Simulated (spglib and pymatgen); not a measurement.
Space group P2₁3 (No. 198); a = 6.7216 Å, b = 6.7216 Å, c = 6.7216 Å, α = 90.00°, β = 90.00°, γ = 90.00°

```tsv
atom	site	symmetry	x	y	z
Bi	4a	.3.	0.8689	0.8689	0.8689
Te	4a	.3.	0.1264	0.1264	0.1264
Pt	4a	.3.	0.5044	0.5044	0.5044
```

In the conventional cell, repeated periodically, the Pt atom at (0.5044, 0.5044, 0.5044) of the first cell is removed; no atom relaxes.

Task: Which space group has the crystal after this change?

Result: Trigonal, point group 3 (order 3, from 12), Pearson symbol hR11. Sites in one of the equivalent settings:

Space group R3, hexagonal axes (No. 146); a = 9.5058 Å, b = 9.5058 Å, c = 11.6421 Å, α = 90.00°, β = 90.00°, γ = 120.00°

```
atom  site  symmetry       x       y       z
----  ----  --------  ------  ------  ------
Bi      3a        3.  0.0000  0.0000  0.8689
Bi      9b         1  0.0874  0.4126  0.0437
Te      3a        3.  0.0000  0.0000  0.1264
Te      9b         1  0.0824  0.6648  0.2912
Pt      9b         1  0.3304  0.1696  0.1652
```

Coordinates from mp-29638 of the Materials Project (computed, not measured). Analysis: spglib and pymatgen, 0.01 Å.
